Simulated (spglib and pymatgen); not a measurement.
Pr2InAu2 in P4/mbm

Space group P4/mbm (No. 127); a = 8.0916 Å, b = 8.0916 Å, c = 3.9527 Å, α = 90.00°, β = 90.00°, γ = 90.00°

```json
[
 {"atom": "Pr", "site": "4h", "symmetry": "m.2m", "x": "0.1739", "y": "0.3261", "z": "0.5000"},
 {"atom": "In", "site": "2a", "symmetry": "4/m..", "x": "0.0000", "y": "0.0000", "z": "0.0000"},
 {"atom": "Au", "site": "4g", "symmetry": "m.2m", "x": "0.3740", "y": "0.1260", "z": "0.0000"}
]
```

The cell is strained by -2 % along [100]; perpendicular directions and fractional coordinates are kept.

Which space group has the crystal after this change?

Orthorhombic, point group mmm (order 8, from 16), Pearson symbol oP10. (No energy is implied.) Sites in one of the equivalent settings:

Space group Pbam (No. 55); a = 7.930 Å, b = 8.092 Å, c = 3.953 Å, α = 90.00°, β = 90.00°, γ = 90.00°

```json
[
 {"atom": "Pr", "site": "4h", "symmetry": "..m", "x": "0.1739", "y": "0.3261", "z": "0.5000"},
 {"atom": "In", "site": "2a", "symmetry": "..2/m", "x": "0.0000", "y": "0.0000", "z": "0.0000"},
 {"atom": "Au", "site": "4g", "symmetry": "..m", "x": "0.3740", "y": "0.1260", "z": "0.0000"}
]
```

The structure is the DFT-relaxed one (GGA, GGA+U or r2SCAN) of Materials Project entry mp-1205890. (spglib and pymatgen; tolerance 0.01 Å.)
